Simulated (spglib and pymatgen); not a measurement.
Space group R-3m, hexagonal axes (No. 166); a = 5.8121 Å, b = 5.8121 Å, c = 21.4869 Å, α = 90.00°, β = 90.00°, γ = 120.00°

| atom | site | symmetry | x | y | z |
|---|---|---|---|---|---|
| Ba | 6c | 3m | 0.0000 | 0.0000 | 0.2051 |
| Ba | 3a | -3m | 0.0000 | 0.0000 | 0.0000 |
| V | 6c | 3m | 0.0000 | 0.0000 | 0.4074 |
| O | 6c | 3m | 0.0000 | 0.0000 | 0.3280 |
| O | 18h | .m | 0.1720 | 0.3441 | 0.1012 |

Problem. List the strongest reflections for neutron radiation (λ = 1.5401 Å).

Solution. Simulated powder pattern, neutron, λ = 1.5401 Å (kinematic, ideal powder, no thermal factors, coherent scattering alone; the 30 strongest lines at most, above 1 %, up to 2θ = 90°):

```
2θ (°)  d (Å)  I/Imax (%)                      hkl
------  -----  ----------  -----------------------
30.73   2.906          15               (1 1 -2 0)
33.23   2.693          20               (1 1 -2 3)
36.63   2.450         100               (2 0 -2 2)
37.63   2.387          44                   (0009)
37.93   2.370          16               (0 1 -1 8)
39.50   2.279          61               (0 2 -2 4)
39.91   2.257          66               (1 1 -2 6)
41.54   2.172          26               (2 0 -2 5)
45.87   1.976         8.3              (1 0 -1 10)
46.62   1.946          35               (0 2 -2 7)
49.35   1.845         9.6               (1 1 -2 9)
56.25   1.634         9.0    (3 0 -3 3)+(0 3 -3 3)
59.47   1.552         9.3               (1 2 -3 8)
59.87   1.543          30              (2 0 -2 11)
60.91   1.519          33    (0 3 -3 6)+(3 0 -3 6)
64.01   1.453          74               (2 2 -4 0)
65.45   1.424          15              (2 1 -3 10)
67.75   1.382          21              (0 2 -2 13)
73.64   1.285          41              (1 1 -2 15)
76.07   1.250          31               (0 4 -4 2)
76.69   1.241          84               (2 2 -4 9)
76.88   1.239          10               (3 1 -4 8)
77.83   1.226          12              (0 1 -1 17)
77.88   1.225          21               (4 0 -4 4)
79.23   1.208         9.7               (0 4 -4 5)
82.27   1.171         6.9              (1 3 -4 10)
82.81   1.164          15               (4 0 -4 7)
88.52   1.103         7.7              (1 0 -1 19)
89.03   1.098         6.0               (4 1 -5 0)
89.96   1.089          34  (0 3 -3 15)+(3 0 -3 15)
```

Structure: Materials Project mp-19365, relaxed with DFT. (spglib and pymatgen; tolerance 0.01 Å.)
